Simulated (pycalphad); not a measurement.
Computed with pycalphad from the COST 507 light-alloy database (1999), at 1 atm. The data set is of 1999 and partly superseded. Phase fractions are per mole of atoms. Kinetics are ignored, which matters at the lower temperatures.

### Question
Give the equilibrium state of Ti-0.8582Mo (wt.%) at 950 K.

### Answer
hcp, fraction 0.999, with 0.84 Mo wt.%; bcc, fraction 0.001, with 20.5 Mo wt.%.
